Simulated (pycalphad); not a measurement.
An equivalent pycalphad script:

```python
from pycalphad import Database, equilibrium, calculate, variables as v
import numpy as np
db = Database('COST507.tdb')
comps = ['CU', 'AL', 'VA']
phases = ['ALCU_DELTA', 'ALCU_EPSILON', 'ALCU_ETA', 'ALCU_PRIME', 'ALCU_THETA', 'ALCU_ZETA', 'BCC_A2', 'FCC_A1', 'GAMMA_D83', 'GAMMA_H', 'LIQUID']
eq = equilibrium(db, comps, phases, {v.X('AL'): 0.0006, v.T: np.arange(1500, 499, -40), v.P: 101325, v.N: 1}, output=['HM', 'SM'])
```

Computed with pycalphad from the COST 507 light-alloy database (1999), at 1 atm. These are 1990s assessments: newer ones move some temperatures and phases. Amounts are mole fractions of atoms. Kinetics are ignored, which matters at the lower temperatures.

Results at three of the temperatures:

```
T = 1100.00 K, P = 101325 Pa, N = 1 mol of atoms
G = -53074 J/mol, H = 21666 J/mol, S = 67.95 J/(mol K)  (SER reference)
chemical potentials (J/mol): Cu -52984, Al -202504
phase             fraction      x(Cu)      x(Al)
FCC_A1              1.0000     0.9994     0.0006
```

```
T = 940.00 K, P = 101325 Pa, N = 1 mol of atoms
G = -42554 J/mol, H = 17086 J/mol, S = 63.45 J/(mol K)  (SER reference)
chemical potentials (J/mol): Cu -42470, Al -183214
phase             fraction      x(Cu)      x(Al)
FCC_A1              1.0000     0.9994     0.0006
```

```
T = 540.00 K, P = 101325 Pa, N = 1 mol of atoms
G = -19961 J/mol, H = 6124 J/mol, S = 48.31 J/(mol K)  (SER reference)
chemical potentials (J/mol): Cu -19889, Al -139180
phase             fraction      x(Cu)      x(Al)
FCC_A1              1.0000     0.9994     0.0006
```

Changes of the phase set, refined by bisection:

```json
[
 {"T (K)": "1357.9", "phases above": "LIQUID", "phases below": "FCC_A1"}
]
```

FCC_A1 is fcc.
